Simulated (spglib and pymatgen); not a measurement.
Space group P4/mbm (No. 127); a = 7.2368 Å, b = 7.2368 Å, c = 8.1197 Å, α = 90.00°, β = 90.00°, γ = 90.00°

```csv
atom,site,symmetry,x,y,z
Y,8k,..m,0.1809,0.3191,0.2238
Y,2b,4/m..,0.5000,0.5000,0.5000
Si,4h,m.2m,0.3852,0.1148,0.5000
B,8i,m..,0.1718,0.0393,0.0000
B,4g,m.2m,0.4091,0.0909,0.0000
B,4e,4..,0.0000,0.0000,0.1608
```

**Question.** Decompose the zone-centre vibrations into irreducible representations and say which are IR or Raman active.

**Answer.** Point group 4/mmm, 30 atoms in the primitive cell, 90 modes. Γ = 7A1g + 6A2g + 5B1g + 6B2g + 9Eg + 4A1u + 7A2u + 5B1u + 2B2u + 15Eu. Acoustic: A2u + Eu. IR active: 6A2u + 14Eu. Raman active: 7A1g + 5B1g + 6B2g + 9Eg. Silent: 6A2g + 4A1u + 5B1u + 2B2u. (Labels as in phonopy's character tables, standard setting.)

The structure is the DFT-relaxed one (GGA, GGA+U or r2SCAN) of Materials Project entry mp-1207750. Analysis: spglib and pymatgen, 0.01 Å.
